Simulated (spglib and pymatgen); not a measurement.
Space group Pnma (No. 62); a = 6.373 Å, b = 3.758 Å, c = 7.161 Å, α = 90.00°, β = 90.00°, γ = 90.00°

```csv
atom,site,symmetry,x,y,z
Nb,4c,.m.,0.0304,0.2500,0.8338
P,4c,.m.,0.2660,0.2500,0.1254
Rh,4c,.m.,0.1477,0.2500,0.4385
```

Q: Which reflections appear in the electron diffraction pattern down [011]?

A: one of each Friedel pair, out to 0.70 1/Å (kinematic intensities, thin crystal, no double diffraction; above 0.5 % of the strongest):

| hkl | g (1/Å) | d (Å) | I (%) |
|---|---|---|---|
| 0 1 -1 | 0.301 | 3.327 | 1.1 |
| 200 | 0.314 | 3.187 | 1.2 |
| 1 1 -1 | 0.339 | 2.950 | 6.2 |
| 1 -1 1 | 0.339 | 2.950 | 6.2 |
| 2 1 -1 | 0.435 | 2.301 | 100 |
| 2 -1 1 | 0.435 | 2.301 | 100 |
| 3 1 -1 | 0.558 | 1.791 | 6.2 |
| 3 -1 1 | 0.558 | 1.791 | 6.2 |
| 0 2 -2 | 0.601 | 1.664 | 2.4 |
| 1 2 -2 | 0.621 | 1.610 | 2.6 |
| 1 -2 2 | 0.621 | 1.610 | 2.6 |
| 400 | 0.628 | 1.593 | 1.8 |
| 2 2 -2 | 0.678 | 1.475 | 11 |
| 2 -2 2 | 0.678 | 1.475 | 11 |
| 4 1 -1 | 0.696 | 1.437 | 10 |
| 4 -1 1 | 0.696 | 1.437 | 10 |

Structure: Materials Project mp-1101948, relaxed with DFT. (spglib and pymatgen; tolerance 0.01 Å.)
